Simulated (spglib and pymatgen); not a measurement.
# K$_{2}$TcBr$_{6}$: a form to analyse

An unreduced description of a crystal follows.

```yaml
crystal:
  lattice:
    - [-5.21315, 0.00000, -5.21315]
    - [-5.21315, 5.21315, 0.00000]
    - [10.42630, 5.21315, 5.21315]
  atoms:
    - { symbol: Br, position: [0.68384, 0.40599, 0.80021] }
    - { symbol: Br, position: [0.23478, 0.88901, 0.31719] }
    - { symbol: Br, position: [0.71780, 0.40599, 0.31719] }
    - { symbol: Br, position: [0.71780, 0.88901, 0.31719] }
    - { symbol: Br, position: [0.20082, 0.88901, 0.80021] }
    - { symbol: Br, position: [0.20082, 0.40599, 0.80021] }
    - { symbol: K, position: [0.20931, 0.39750, 0.30870] }
    - { symbol: K, position: [0.70931, 0.89750, 0.80870] }
    - { symbol: Tc, position: [0.95931, 0.64750, 0.55870] }
```

Question: Determine the space group and list the independent atoms.

Answer: Cubic, point group m-3m, Pearson symbol cF36; the primitive cell holds 9 atoms. Sites, in one of the equivalent choices of origin:

Space group Fm-3m (No. 225); a = b = c = 10.4263 Å, α = β = γ = 90.00°

```csv
atom,site,symmetry,x,y,z
K,8c,-43m,0.2500,0.2500,0.2500
Tc,4a,m-3m,0.0000,0.0000,0.0000
Br,24e,4m.m,0.0000,0.0000,0.2415
```

Structure: Materials Project mp-1206472, relaxed with DFT. Analysis: spglib and pymatgen, 0.01 Å.
